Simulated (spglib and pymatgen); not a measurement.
# GaSiNi6: one structure

An unreduced description of a crystal follows.

```cif
data_GaNi6Si
_chemical_formula_sum 'Ga1 Ni6 Si1'
_space_group_name_H-M_alt 'P 1'
_space_group_IT_number 1
_cell_length_a 7.82035
_cell_length_b 7.82035
_cell_length_c 8.56909
_cell_angle_alpha 155.870
_cell_angle_beta 123.119
_cell_angle_gamma 36.932
loop_
_space_group_symop_operation_xyz
  'x, y, z'
loop_
_atom_site_label
_atom_site_type_symbol
_atom_site_fract_x
_atom_site_fract_y
_atom_site_fract_z
_atom_site_occupancy
Ga1 Ga 0.11214 0.05526 0.74456 1
Ni1 Ni 0.35372 0.31368 0.50298 1
Ni2 Ni 0.61214 0.55526 0.74456 1
Ni3 Ni 0.37056 0.29684 0.98614 1
Ni4 Ni 0.87056 0.79684 0.98614 1
Ni5 Ni 0.85372 0.81368 0.50298 1
Ni6 Ni 0.11214 0.05526 0.24456 1
Si1 Si 0.61214 0.55526 0.24456 1
```

Reduce this cell to its standard setting and name the space group.

Tetragonal, point group 4/mmm, Pearson symbol tP8; the primitive cell holds 8 atoms. Sites, in one of the equivalent choices of origin:

Space group P4/mmm (No. 123); a = b = 3.5031 Å, c = 6.9919 Å, α = β = γ = 90.00°

```csv
atom,site,symmetry,x,y,z
Ga,1a,4/mmm,0.0000,0.0000,0.0000
Si,1b,4/mmm,0.0000,0.0000,0.5000
Ni,1c,4/mmm,0.5000,0.5000,0.0000
Ni,1d,4/mmm,0.5000,0.5000,0.5000
Ni,4i,2mm.,0.0000,0.5000,0.2584
```

Coordinates from mp-1224834 of the Materials Project (computed, not measured). (spglib and pymatgen; tolerance 0.01 Å.)
